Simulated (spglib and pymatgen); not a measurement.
Space group R-3m, hexagonal axes (No. 166); a = b = 3.690 Å, c = 18.222 Å, α = β = 90.00°, γ = 120.00°

| atom | site | symmetry | x | y | z |
|---|---|---|---|---|---|
| Mn | 3a | -3m | 0.0000 | 0.0000 | 0.0000 |
| Cl | 6c | 3m | 0.0000 | 0.0000 | 0.2572 |

Question: Do the factor-group analysis of the Γ-point phonons.

Answer: Point group -3m, 3 atoms in the primitive cell, 9 modes. Γ = A1g + Eg + 2A2u + 2Eu. Acoustic: A2u + Eu. IR active: A2u + Eu. Raman active: A1g + Eg. Silent: none. (Labels as in phonopy's character tables, standard setting.)

Question: State what symmetry allows for the dielectric, piezoelectric and elastic tensors.

Answer: 
```
Quantity                                                                                              Result
------------------------  ----------------------------------------------------------------------------------
Point group                                                                                              -3m
Centre of inversion                                                                                      yes
Chiral (Sohncke) group                                                                                    no
Spontaneous polarisation                                                                           forbidden
Dielectric tensor                                                      2 independent; non-zero ε11, ε22, ε33
Piezoelectric tensor                                                                                all zero
Elastic tensor            6 independent; non-zero C11, C12, C13, C14, C22, C23, C24, C33, C44, C55, C56, C66
```

(Cartesian frame: a along x, b in the xy plane; Voigt indices.)

Structure: Materials Project mp-28233, relaxed with DFT. Analysis: spglib and pymatgen, 0.01 Å.
